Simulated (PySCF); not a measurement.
Gas-phase reaction: borazine + 2 HF ⇌ BHF₂ + 2 BH₂ + 3 NH

Energies from PySCF, thermal terms from the rigid-rotor harmonic-oscillator model, ideal gas at 1 bar. S°(298 K) at PBE0/def2-TZVP differs from the NASA 1993 table for BH₂ (+14 J/mol/K); whether the harmonic model or the table's entry is off was not settled. † marks an energy on the PBE0/def2-TZVP geometry and frequencies. MP2 freezes the core. Open shells (unrestricted): BH₂ (multiplicity 2), NH (multiplicity 3); the rest are closed-shell singlets. B3LYP is the form with VWN-RPA correlation. MP2 isn't extrapolated to the basis-set limit; its ΔH°(298 K) is 2000.8 kJ in def2-SVP and 2063.8 kJ in def2-TZVPP. The harmonic model lacks anharmonicity and excited electronic states, which grow with temperature; levels with a mode under 35 cm⁻¹ are left out.

| level | ΔE electronic, kJ | ΔH°(298 K), kJ | ΔS°(298 K), J/K | ΔG°(600 K), kJ |
|---|---|---|---|---|
| B3LYP/def2-TZVP† | 2024 | 1934 | 541 | 1606 |
| MP2/def2-SVP† | 2091 | 2001 | 541 | 1672 |
| PBE0/def2-SVP† | 2104 | 2014 | 541 | 1685 |
| LDA/def2-TZVP† | 2490 | 2399 | 541 | 2071 |
| ωB97M-V/def2-TZVP† | 2115 | 2025 | 541 | 1697 |
ΔH° is lowest at B3LYP/def2-TZVP† and highest at LDA/def2-TZVP†. No reference value is set beside these.
